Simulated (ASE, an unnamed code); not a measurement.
## Random rock-salt alloy of NbC and TiC (64 atoms): a single point

What does DFT give for random rock-salt alloy of NbC and TiC (64 atoms) as built?

Main program and level: unnamed code; Kohn-Sham DFT, r2SCAN, PAW (set soft_2), plane waves.

## Step 1: The starting structure

The cell holds 64 atoms: 24 Ti, 32 C and 8 Nb. Its edges and angles: a = 8.727 Å, b = 8.727 Å, c = 8.727 Å, α = 90.0°, β = 90.0°, γ = 90.0°. It derives from NbC (rock-salt) and TiC, repeated 2×2×2. Rock-salt NbC, 2 x 2 x 2 conventional cells, 24 of 32 Nb sites given to Ti at random (x = 0.750), lattice by Vegard's rule (a = 4.364 Å); not relaxed, displaced by a Gaussian of 0.02 Å.

Limits known from the start: The host structure and its lattice constant were typed by rule, without a check against the phase diagram.

## Step 2: Plane-wave single point

The electrons are solved once, with the atoms held.

File input.yaml:

```yaml
crystal:
  lattice:
    - [8.727, 0.0, 0.0]
    - [0.0, 8.727, 0.0]
    - [0.0, 0.0, 8.727]
  atoms:
    - { symbol: Ti, position: [0.00202, 0.99924, 0.00137] }
    - { symbol: C, position: [0.25233, 0.00287, 0.99899] }
    - { symbol: Nb, position: [0.99947, 0.25154, 0.25091] }
    - { symbol: C, position: [0.2525, 0.25116, 0.25305] }
    - { symbol: Ti, position: [0.24842, 0.00365, 0.24896] }
    - { symbol: C, position: [0.0027, 0.0028, 0.24672] }
    - { symbol: Ti, position: [0.24728, 0.25415, 0.99801] }
    - { symbol: C, position: [0.00019, 0.25351, 0.99861] }
    - { symbol: Ti, position: [0.99905, 0.99993, 0.49985] }
    - { symbol: C, position: [0.25246, 0.00221, 0.49769] }
    - { symbol: Ti, position: [0.99943, 0.25385, 0.75143] }
    - { symbol: C, position: [0.25125, 0.25206, 0.75191] }
    - { symbol: Ti, position: [0.25191, 0.99705, 0.75045] }
    - { symbol: C, position: [0.99954, 0.00449, 0.74919] }
    - { symbol: Nb, position: [0.25133, 0.25078, 0.49704] }
    - { symbol: C, position: [0.99952, 0.24396, 0.49992] }
    - { symbol: Nb, position: [0.00312, 0.50025, 0.99629] }
    - { symbol: C, position: [0.25134, 0.499, 0.99662] }
    - { symbol: Nb, position: [0.99517, 0.75294, 0.24903] }
    - { symbol: C, position: [0.24917, 0.7492, 0.25144] }
    - { symbol: Ti, position: [0.25231, 0.50184, 0.24899] }
    - { symbol: C, position: [0.0019, 0.50392, 0.2517] }
    - { symbol: Nb, position: [0.25089, 0.75173, 0.9992] }
    - { symbol: C, position: [0.00203, 0.74946, 0.99928] }
    - { symbol: Ti, position: [0.00421, 0.49869, 0.50005] }
    - { symbol: C, position: [0.24565, 0.49908, 0.49898] }
    - { symbol: Ti, position: [0.00398, 0.75321, 0.74727] }
    - { symbol: C, position: [0.24861, 0.75022, 0.74828] }
    - { symbol: Ti, position: [0.24829, 0.50049, 0.74828] }
    - { symbol: C, position: [0.00468, 0.50145, 0.74437] }
    - { symbol: Ti, position: [0.25009, 0.75054, 0.50083] }
    - { symbol: C, position: [0.9963, 0.75158, 0.50041] }
    - { symbol: Ti, position: [0.50322, 0.99716, 0.9997] }
    - { symbol: C, position: [0.75082, 0.99701, 0.9974] }
    - { symbol: Ti, position: [0.50093, 0.24533, 0.24959] }
    - { symbol: C, position: [0.74707, 0.24811, 0.25008] }
    - { symbol: Ti, position: [0.74711, 0.00108, 0.24905] }
    - { symbol: C, position: [0.49749, 0.00297, 0.24779] }
    - { symbol: Nb, position: [0.7516, 0.24956, 0.99907] }
    - { symbol: C, position: [0.49922, 0.24508, 0.00162] }
    - { symbol: Ti, position: [0.49969, 0.00138, 0.49719] }
    - { symbol: C, position: [0.74891, 0.00273, 0.50029] }
    - { symbol: Nb, position: [0.49855, 0.25025, 0.74977] }
    - { symbol: C, position: [0.74446, 0.25148, 0.75068] }
    - { symbol: Ti, position: [0.75162, 0.0007, 0.74794] }
    - { symbol: C, position: [0.50093, 0.99726, 0.75155] }
    - { symbol: Ti, position: [0.74942, 0.24696, 0.50074] }
    - { symbol: C, position: [0.49981, 0.25289, 0.4983] }
    - { symbol: Ti, position: [0.5026, 0.50027, 0.00281] }
    - { symbol: C, position: [0.74795, 0.50169, 0.00038] }
    - { symbol: Ti, position: [0.50015, 0.74806, 0.25021] }
    - { symbol: C, position: [0.7504, 0.75166, 0.25299] }
    - { symbol: Ti, position: [0.75196, 0.49918, 0.25097] }
    - { symbol: C, position: [0.50397, 0.49542, 0.24799] }
    - { symbol: Ti, position: [0.75157, 0.749, 0.00254] }
    - { symbol: C, position: [0.49743, 0.74636, 0.00223] }
    - { symbol: Nb, position: [0.49881, 0.50006, 0.49943] }
    - { symbol: C, position: [0.74934, 0.50039, 0.50426] }
    - { symbol: Ti, position: [0.49666, 0.74875, 0.75088] }
    - { symbol: C, position: [0.7535, 0.74982, 0.75158] }
    - { symbol: Ti, position: [0.75099, 0.49882, 0.75095] }
    - { symbol: C, position: [0.50069, 0.50038, 0.74898] }
    - { symbol: Ti, position: [0.74997, 0.75804, 0.49974] }
    - { symbol: C, position: [0.50022, 0.74923, 0.50384] }
kpoints:
  mp_grid: { grid: [2, 2, 2] }
hamiltonian:
  xc: r2scan
scf:
  occupations: { method: gaussian, width: 0.025 }
output:
  forces: true
  stress: true
  populations: true
  dos:
    method: { smearing: { sigma: 0.08 } }
    de: 0.1
    projected: { site_lists: { C: [C], Nb: [Nb], Ti: [Ti] } }
  eigenvalues: true
  write_density: true
  write_potential: true
  volumetric_format: npy
```

The run is started by

```bash
$ dft run input.yaml --threads 8 --pin off --max-ram 15872MiB --backend cpu --events-out ev --progress --plain --runs-dir out
```

Numbers of over 12 decimals in the logs are rounded to 6 here.

Output:

```text
Engine: dft, aarch64-unknown-linux-gnu
Pseudopotentials: kind: paw
Pseudopotential: Ti, paw, valence charge 12, recommended cutoff 500 eV (meta_gga), Ti.paw
Pseudopotential: C, paw, valence charge 4, recommended cutoff 500 eV (meta_gga), C.paw
Pseudopotential: Nb, paw, valence charge 13, recommended cutoff 500 eV (meta_gga), Nb.paw
Functional definition: r2SCAN
  parameter k0 = 0.174
  parameter k1 = 0.065
  parameter a1 = 4.9479
  exchange = r2scan_x(k0 = k0, k1 = k1, a1 = a1)
  correlation = r2scan_c
Crystal: 64 atoms, lattice volume = 664.653 Å³
Basis set: ecut = 500 eV, 16879 PW (Γ), exchange–correlation on 256×256×256 points (64 copies of the dense FFT grid, shifted against one another)
Bands: 324, of which v1, the nominal top of the filled ones, is band 260 counted from 1 (259 counted from 0)
Symmetry: 1 space group operations
Space group: P1 (ITA 1), of the structure as read, at distance tolerance 8.7e-5 Å
k-points: 8
Non-local potential: Ti, projectors of the file, l = 0: 3, l = 1: 2, l = 2: 3, l = 3: 1
Non-local potential: C, projectors of the file, l = 0: 2, l = 1: 2, l = 2: 1
Non-local potential: Nb, projectors of the file, l = 0: 3, l = 1: 2, l = 2: 2, l = 3: 1
PAW form: soft (Blöchl's): semilocal exchange-correlation on the pseudo side does not see the compensation charge
PAW frozen core: Ti, regenerated for the run's functional (the file was generated under x = pbe(κ = 0.804, μ = 0.219515), c = pbe(β = 0.066725))
PAW frozen core: C, regenerated for the run's functional (the file was generated under x = pbe(κ = 0.804, μ = 0.219515), c = pbe(β = 0.066725))
PAW frozen core: Nb, regenerated for the run's functional (the file was generated under x = pbe(κ = 0.804, μ = 0.219515), c = pbe(β = 0.066725))
PAW one-centre angular grid: Ti, 590 points (default); XC on 160 Gauss nodes
PAW one-centre angular grid: C, 302 points (default); XC on 239 of its mesh's 2573 points in the sphere
PAW one-centre angular grid: Nb, 590 points (default); XC on 160 Gauss nodes
Initial density: superposition of atomic densities (neutral atoms: chi_scale 0, normalization atom), corrected by the library's trained network
Initial wavefunctions: pseudopotential atomic-orbital guess
Functional: x = r2scan, c = r2scan; τ floored in thin density (d = 2e-4 eV/Å³)
SCF iter   1: F=—  HF=-104724.295104 eV  |F-HF|=—  |Δ(HF+E_count)|=         —  Δρ=1.67e-2  dr2=2.07e0  dr2_τ=4.58e0  ethr=1.77e-3  ⟨swp⟩=5.0  Hψ=9577  notcnv=0  defer=161
preconditioner: auto → Kerker (q_TF=auto, 2.619 Å⁻¹)  [metal: Δε(μ)=0.026 eV  Ē_g=7.580 eV  σ=0.025 eV  W_gap=0.46  n_scr=202 (ndim 8)  ℏωp=23.4 eV  f_vac=0.000  D(μ)=27.82/eV (n_scr^D=250)]
SCF iter   2: F=—  HF=-104725.608640 eV  |F-HF|=—  |Δ(HF+E_count)|=    1.31e0  Δρ=5.93e-3  dr2=1.49e-1  dr2_τ=4.34e-2  ethr=3.99e-4  ⟨swp⟩=3.0  Hψ=4979  notcnv=0  defer=405
preconditioner: auto → Resta (q_TF=auto, 2.619 Å⁻¹)  ε∞=11.0  [insulator: Δε(μ)=0.026 eV  Ē_g=7.419 eV  σ=0.025 eV  W_gap=0.53  n_scr=202 (ndim 8)  ℏωp=23.4 eV  f_vac=0.000  D(μ)=28.93/eV (n_scr^D=250)  ε∞_Penn≈11.0]
SCF iter   3: F=—  HF=-104725.641233 eV  |F-HF|=—  |Δ(HF+E_count)|=   3.26e-2  Δρ=3.26e-3  dr2=3.19e-2  dr2_τ=3.99e-3  ethr=2.86e-5  ⟨swp⟩=2.4  Hψ=3075  notcnv=0  defer=405
SCF iter   4: F=—  HF=-104725.663243 eV  |F-HF|=—  |Δ(HF+E_count)|=   2.20e-2  Δρ=1.13e-3  dr2=1.11e-2  dr2_τ=1.42e-3  ethr=6.13e-6  ⟨swp⟩=2.0  Hψ=3350  notcnv=0  defer=405
SCF iter   5: F=—  HF=-104725.664942 eV  |F-HF|=—  |Δ(HF+E_count)|=   1.70e-3  Δρ=4.43e-4  dr2=2.07e-3  dr2_τ=1.26e-4  ethr=2.13e-6  ⟨swp⟩=2.0  Hψ=3113  notcnv=0  defer=405
SCF iter   6: F=—  HF=-104725.665143 eV  |F-HF|=—  |Δ(HF+E_count)|=   2.01e-4  Δρ=1.86e-4  dr2=2.44e-4  dr2_τ=1.41e-5  ethr=3.99e-7  ⟨swp⟩=2.0  Hψ=2995  notcnv=0  defer=405
SCF iter   7: F=—  HF=-104725.665342 eV  |F-HF|=—  |Δ(HF+E_count)|=   1.99e-4  Δρ=7.85e-5  dr2=6.25e-5  dr2_τ=4.49e-6  ethr=4.69e-8  ⟨swp⟩=2.0  Hψ=3249  notcnv=0  defer=405
SCF iter   8: F=—  HF=-104725.666459 eV  |F-HF|=—  |Δ(HF+E_count)|=   1.12e-3  Δρ=3.45e-5  dr2=1.09e-5  dr2_τ=6.29e-7  ethr=1.20e-8  ⟨swp⟩=2.0  Hψ=3651  notcnv=0  defer=405
SCF iter   9: F=—  HF=-104725.666463 eV  |F-HF|=—  |Δ(HF+E_count)|=   3.85e-6  Δρ=1.34e-5  dr2=1.06e-6  dr2_τ=8.58e-8  ethr=2.10e-9  ⟨swp⟩=2.0  Hψ=3247  notcnv=0  defer=405
SCF iter  10: F=—  HF=-104725.666464 eV  |F-HF|=—  |Δ(HF+E_count)|=   1.64e-6  Δρ=7.75e-6  dr2=4.99e-7  dr2_τ=4.50e-8  ethr=2.04e-10  ⟨swp⟩=2.1  Hψ=4184  notcnv=0  defer=405
SCF iter  11: F=-104725.666464 eV  HF=-104725.666464 eV  |F-HF|=4.80e-8  |Δ(HF+E_count)|=   2.56e-7  Δρ=3.23e-6  dr2=9.73e-8  dr2_τ=7.57e-9  ethr=1.92e-11  ⟨swp⟩=13.0  Hψ=18252  notcnv=0
SCF 1 converged in 11 iterations: F = -104725.666464 eV  dr2 = 9.73e-8
  greatest PAW one-centre occupation: 1.001 electrons in one spin orbital (limit 2), on the Ti atom at site 28 (counted from 0), in its partial waves of l = 1
SCF converged after 11 iterations
Free energy (F): -104725.666464 eV
Harris-Foulkes:  -104725.666464 eV  (|F-HF|=4.80e-8)
Internal energy: -104725.657381 eV  (E = F + TS)
E sigma→0 (E₀):  -104725.661923 eV
Entropy (-TS):   -0.009083 eV (-0.142 meV/atom)
Fermi energy:    16.527228 eV
--- Per-component energies (eV) ---
  E_band       = -3360.281479
  E_kinetic    = 12594.538331
  E_local      = -24142.393351  (includes V_loc(G=0)·N_el)
  E_nonlocal   = 1885.778409
  E_hartree    = 9222.756960
  E_xc         = -5170.791110
  E_vxc        = -7256.311148  (∫ρ·V_xc dr)
  E_paw        = -53263.122905  (= ΣΔE_a)
  E_vpaw       = -5331.237946  (= ΣTr[D̂ρ^β])
  E_aug_tail   = 0.002397  (compensation charges beyond the density's cutoff)
  E_vtau       = 443.848098  (kinetic-family band-sum trace: ∫τ·v_τ [+ j·A + Jᵃ·Aᵃ] dr)
  E_ewald      = -45844.010935
  E_core_change = -8.415177  (= ΣΔE_core)
  E_smearing   = -0.009083  (= −TS)
  E_closure    = 0.000000  (closes the sum)
  Σ components = -104725.666464   (vs F -104725.666464, Δ=0.00e0)
--- Forces (eV/Å), atoms counted from 1 ---
  atom   1  Ti    -0.18429646     0.23035778    -0.69856586
  atom   2  C     -0.30231486     0.13614462     0.09864322
  atom   3  Nb    -0.21446287    -0.36249623    -0.02383962
  atom   4  C      0.07904644     0.07974847    -0.95763083
  atom   5  Ti     0.54181856    -0.62838632    -0.00474112
  atom   6  C     -0.37111435    -0.10878971     0.33810405
  atom   7  Ti     0.36240246    -0.65674373     0.08642706
  atom   8  C      0.51646488    -0.64411897    -0.20766285
  atom   9  Ti     0.20828188     0.10032961     0.34464090
  atom  10  C     -0.33613455    -0.61118940     0.15668202
  atom  11  Ti     0.14181976    -0.82517776    -0.48028510
  atom  12  C     -0.46952865    -0.14130665     0.12851493
  atom  13  Ti    -0.33702759     0.57479401    -0.12613436
  atom  14  C      0.26209611    -0.43064143     0.03917374
[...]
atom  63  Ti    -0.20031201    -0.89785920     0.61853913
  atom  64  C     -0.19637270     0.62216620    -0.53678197
  max |Σ_I F_I| component: 8.20e-5 eV/Å
--- Stress (GPa, compression-positive) ---
        2.550575       0.093667       0.173598
        0.093666       1.436861      -0.029143
        0.173598      -0.029143       1.532044
  P = ⅓ Tr σ = 1.8398 GPa (18.398 kbar)
--- Band table (eV; the first three rows and the last of 8) ---
  k-point 0: bands = ["-43.3835", "-43.3331", "-43.3218", "-43.3084", [... 308 levels ...], "18.9462", "18.9549", "18.9689", "18.9861", "18.9971", "19.0082", "19.0244", "19.0295", "19.0482", "19.0666", "19.0854", "19.3546"]
[...]
--- Löwdin populations: 64 sites ---
  site symbol       q [e]
     0     Ti     11.0934
     1      C      4.8258
     2     Nb     12.2990
[...]
63      C      4.8207
  spilling = 0.003078 (of n_electrons = 520.000000)
```

Elapsed: 73 s, on 8 threads of Arm Neoverse V2, shared host; peak memory 11 GiB; 9.4 min of CPU time.

Numbers from this run:

```yaml
free_energy: -104725.6665 eV
free_energy_per_atom: -1636.3385 eV/atom
scf_cycles: 11
pressure: 1.84 GPa
r_m_s_force_component: 0.3875 eV/Å
longest_force: 1.141 eV/Å
fermi_energy: 16.53 eV
levels_partly_filled_by_over_2_per_cent: 9
spilling_of_the_projection: 0.003078
```

Length of the force by element:

```
element  coordination  atoms  mean length of the force (eV/Å)  spread  least  most
      C           all     32                            0.595   0.241  0.112  1.14
     Nb           all      8                            0.648   0.291  0.290  1.11
     Ti           all     24                            0.637   0.279  0.110  1.11
```

Löwdin charges by element (they lack the spilled electrons, 0.025 e an atom on average):

```
element  coordination  atoms  mean charge (e)  spread   least    most
      C           all     32           -0.807  0.0304  -0.864  -0.750
     Nb           all      8            0.712   0.009   0.699   0.729
     Ti           all     24            0.905  0.0037   0.896   0.912
```

Charge against the make-up of the first shell:

```
Nb neighbours of C  atoms  mean charge (e)
                 0      4           -0.859
                 1     12           -0.824
                 2     12            -0.79
                 3      4           -0.754
```

Density of states as counts of states in windows of 1 eV (from the Fermi level), total and the larger projections:

```
from (eV)  to (eV)  total  Ti d   C p  Nb d   C s
      -14      -13    4.7   0.0   0.1   0.0   1.9
      -13      -12   16.5   1.1   0.3   2.0   8.8
      -12      -11   36.2   5.1   0.5   2.8  23.8
      -11      -10    6.4   0.7   0.1   0.1   5.0
      -10       -8    0.0   0.0   0.0   0.0   0.0
       -8       -7    1.0   0.2   0.5   0.2   0.0
       -7       -6   13.7   2.3   6.5   2.7   0.4
       -6       -5   32.1   5.4  17.5   5.0   0.8
       -5       -4   52.6  11.7  29.0   8.8   0.9
       -4       -3   54.8  20.6  27.1   5.2   0.6
       -3       -2   29.2  12.2  14.3   1.8   0.3
       -2       -1   11.5   3.2   6.9   1.0   0.0
       -1        0    6.8   3.5   1.6   1.5   0.0
        0        1   34.7  20.4   7.3   5.7   0.5
        1        2   48.4  35.7   5.2   6.3   0.5
```

The curve was stored every 0.10 eV, coarse against its broadening of 0.08 eV, so these counts are rough.

The stored curve holds about 266 of the 520 electrons; the rest, give or take the few that broadening carries across the Fermi level, lie in deeper levels below its range.

The levels nearest the highest filled one (over half full), pooled over k-points and spins:

```
level less the highest filled one (eV)  occupation
                               -0.0319        1.98
                                -0.028        1.97
                               -0.0162        1.86
                               -0.0159        1.85
                               -0.0037        1.55
                                     0        1.42
                                0.0224       0.475
                                0.0263        0.35
                                0.0274       0.319
                                0.0349       0.156
                                0.0434       0.057
                                0.0541       0.012
```

Valence density in the ac plane at fractional y = 0.244, with atoms of Nb and C and Ti within 0.2 Å of it. It is the smooth field of the valence electrons, not physical close to the nuclei.

Ten even steps from '0' (0.20 × 1e0 e/Å³) to '9' (9.51 × 1e0 e/Å³), each cell a mean:
```
110027840001110024531001
000002210000000002210000
000000000000000000000000
100000000001100000000000
520001100013420001100014
951001110025441011110028
840001110024531001110016
210000000002210000000001
000000000000000000000000
000001100000000000100000
100013420001100014620001
110025441001110028951001
110024541001110026840001
000002310000000002210000
000000000000000000000000
100000000000100000000001
420001110014520001100013
441001110028961001110025
531001110016840001110024
210000000002210000000002
000000000000000000000000
000000100000000001100000
100014520001100013420001
110038951001110025441001
```
Columns run along a (8.7 Å), rows up along c (8.7 Å). Atoms in or near the plane, at fractional coordinates: Nb at (0.00, 0.25), C at (0.25, 0.25), Ti at (0.25, 0.00), C at (0.00, 0.00), Ti at (0.00, 0.75), C at (0.25, 0.75), Nb at (0.25, 0.50), C at (0.00, 0.50), Ti at (0.50, 0.25), C at (0.75, 0.25), Nb at (0.75, 0.00), C at (0.50, 0.00), Nb at (0.50, 0.75), C at (0.74, 0.75) and more.

(Continued in part 2 of 2.)

[Logs are printed without paths, hosts, clocks, repeated set-up lines and the standing remarks that a program may print on its own settings, such as how far it seeks lower states.]

[Hosts, paths, dates, database ids (printed as entryN), source tags and the programs' standing remarks are cut or masked in the printed files.]
